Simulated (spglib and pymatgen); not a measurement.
```cif
data_F28Ga4Na8Ni4
_chemical_formula_sum 'Na8 Ga4 Ni4 F28'
_space_group_name_H-M_alt 'Imma'
_space_group_IT_number 74
_space_group_name_Hall '-I 2b 2'
_cell_length_a 7.23167
_cell_length_b 10.35034
_cell_length_c 7.52224
_cell_angle_alpha 90.000
_cell_angle_beta 90.000
_cell_angle_gamma 90.000
loop_
_atom_site_label
_atom_site_type_symbol
_atom_site_symmetry_multiplicity
_atom_site_Wyckoff_symbol
_atom_site_fract_x
_atom_site_fract_y
_atom_site_fract_z
_atom_site_occupancy
Na1 Na 4 c 0.25000 0.25000 0.25000 1
Na2 Na 4 a 0.00000 0.00000 0.00000 1
Ga1 Ga 4 b 0.00000 0.00000 0.50000 1
Ni1 Ni 4 d 0.25000 0.25000 0.75000 1
F1 F 4 e 0.00000 0.75000 0.14086 1
F2 F 8 h 0.00000 0.08872 0.27254 1
F3 F 16 j 0.19661 0.11517 0.56339 1
```

Q: With the formal charges Na +1, Ga +3, Ni +2, F -1, give the electrostatic site potentials and the Ewald energy per formula unit.

A: Ewald energy -122.22 eV per Na2GaNiF7 (-11792 kJ/mol). Potentials: Na (4c) -10.97 V, Na (4a) -11.60 V, Ga (4b) -30.05 V, Ni (4d) -22.07 V, F (4e) 10.95 V, F (8h) 12.00 V, F (16j) 13.16 V (zero of potential: the cell average). This is the point-charge term alone, without repulsion, polarisation or covalency.

Structure: Materials Project mp-558993, relaxed with DFT. Analysis: spglib and pymatgen, 0.01 Å.
